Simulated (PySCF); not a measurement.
Gas-phase reaction: SnCl4 ⇌ SnCl2 + Cl2

Computed with PySCF (xtb for GFN2) and rigid-rotor harmonic-oscillator thermochemistry at 1 bar. † marks an energy on the PBE0/def2-TZVP geometry and frequencies; other levels use their own. MP2 and CCSD(T) freeze the core. All species are closed-shell singlets. B3LYP is the form with VWN-RPA correlation. Sn: scalar-relativistic def2 core potential, no spin-orbit coupling. MP2 isn't extrapolated to the basis-set limit; its ΔH°(298 K) is 340.7 kJ in def2-SVP and 303.2 kJ in def2-TZVPP. CCSD(T) isn't extrapolated to the basis-set limit; its ΔH°(298 K) is 310.9 kJ in def2-SVP and 291.8 kJ in def2-TZVPP. The harmonic model lacks anharmonicity and excited electronic states, which grow with temperature; levels with a mode under 35 cm⁻¹ are left out. Soft modes under 120 cm⁻¹ make the harmonic entropy rough for SnCl4, SnCl2.

```csv
level,"ΔE electronic, kJ","ΔH°(298 K), kJ","ΔS°(298 K), J/K","ΔG°(600 K), kJ"
B3LYP/def2-TZVP†,243,239,161,144
CCSD(T)/def2-SVP†,315,311,161,216
GFN2-xTB,72,69,148,-19
MP2/def2-SVP†,345,341,161,246
MP2/def2-TZVPP†,307,303,161,208
PBE/def2-TZVP†,247,243,161,148
PBE0/def2-SVP†,292,288,161,193
PBE0/def2-TZVP,277,273,161,178
r2SCAN/def2-TZVP†,291,287,161,192
ωB97M-V/def2-TZVP†,289,285,161,189
```
ΔH° is lowest at GFN2-xTB and highest at MP2/def2-SVP†. No reference value is set beside these.
